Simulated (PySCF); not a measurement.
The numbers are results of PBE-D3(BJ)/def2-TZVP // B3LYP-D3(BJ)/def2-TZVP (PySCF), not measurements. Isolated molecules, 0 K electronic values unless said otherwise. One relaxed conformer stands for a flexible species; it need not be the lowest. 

Reference species (SMILES): `C=CC=O` (C–C–C–O torsion 180°) (neutral, multiplicity 1).

```yaml
HOMO–LUMO gap: 2.99 eV
HOMO: -5.94 eV
```

Changed species: `C=C1CO1`.

Give the shifts of the HOMO–LUMO gap and HOMO.

the HOMO–LUMO gap increases by 2.48 eV, to 5.47 eV; the HOMO increases by 0.16 eV, to -5.78 eV.
